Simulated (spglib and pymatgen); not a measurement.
A powder of Na2BrCl is trigonal.

Simulated powder pattern, Cu Kα, λ = 1.54184 Å (kinematic, ideal powder, no thermal factors, no anomalous dispersion; the 18 strongest lines at most, above 1 %, up to 2θ = 90°):

| 2θ (°) | I/Imax (%) |
|---|---|
| 13.30 | 14 |
| 25.65 | 13 |
| 26.78 | 8.8 |
| 26.81 | 26 |
| 31.05 | 100 |
| 33.91 | 7.8 |
| 44.46 | 35 |
| 44.50 | 35 |
| 46.65 | 4.4 |
| 52.70 | 7.2 |
| 55.18 | 5.7 |
| 55.25 | 18 |
| 64.72 | 10 |
| 73.49 | 14 |
| 73.54 | 14 |
| 81.85 | 5.1 |
| 81.94 | 10 |
| 81.96 | 5.3 |

Q: What lattice and cell parameters give these lines?

A: Centring R, a = b = 4.072 Å, c = 19.974 Å, α = β = 90.00°, γ = 120.00°. Lines: 13.30° (0003), 25.65° (1 0 -1 1), 26.78° (0006), 26.81° (0 1 -1 2), 31.05° (1 0 -1 4), 33.91° (0 1 -1 5), 44.46° (0 1 -1 8), 44.50° (1 1 -2 0), 46.65° (1 1 -2 3), 52.70° (1 1 -2 6), 55.18° (0 0 0 12), 55.25° (0 2 -2 4), 64.72° (2 0 -2 8), 73.49° (1 1 -2 12), 73.54° (2 1 -3 4), 81.85° (1 0 -1 16), 81.94° (1 2 -3 8), 81.96° (3 0 -3 0). The structure behind the pattern has space group R-3m, hexagonal axes (No. 166); the lines alone need not fix it.

Structure: Materials Project mp-1221385, relaxed with DFT. (spglib and pymatgen; tolerance 0.01 Å.)
